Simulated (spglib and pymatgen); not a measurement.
A powder of Cu₂Hg₂SF₆ is cubic.

Simulated powder pattern, Cu Kα, λ = 1.54184 Å (kinematic, ideal powder, no thermal factors, no anomalous dispersion; the 18 strongest lines at most, above 1 %, up to 2θ = 90°):

| 2θ (°) | I/Imax (%) |
|---|---|
| 14.06 | 26 |
| 27.11 | 11 |
| 28.34 | 100 |
| 32.84 | 31 |
| 35.89 | 21 |
| 43.09 | 8.2 |
| 47.13 | 49 |
| 49.43 | 9.4 |
| 55.92 | 45 |
| 58.64 | 11 |
| 60.63 | 4.3 |
| 65.76 | 3.5 |
| 68.86 | 7.5 |
| 76.07 | 18 |
| 78.42 | 15 |
| 80.17 | 4.6 |
| 87.66 | 14 |
| 89.38 | 4.1 |

Task: Assign Miller indices and find the cell.

Result: With 1/d² = (h² + k² + l²)/a², the values of sin²θ stand in the ratios 3 : 11 : 12 : 16 : 19 : 27 : 32 : 35 : 44 : 48 : 51 : 59 : 64 : 76 : 80 : 83 : 96 : 99. Centring F, a = b = c = 10.9074 Å, α = β = γ = 90.00°. Lines: 14.06° (111), 27.11° (311), 28.34° (222), 32.84° (400), 35.89° (331), 43.09° (511)+(333), 47.13° (440), 49.43° (531), 55.92° (622), 58.64° (444), 60.63° (711)+(551), 65.76° (553)+(731), 68.86° (800), 76.07° (662), 78.42° (840), 80.17° (753)+(911), 87.66° (844), 89.38° (933)+(771). The structure behind the pattern has space group Fd-3m, origin choice 1 (No. 227); the lines alone need not fix it.

The structure is the DFT-relaxed one (GGA, GGA+U or r2SCAN) of Materials Project entry mp-6820. Analysis: spglib and pymatgen, 0.01 Å.
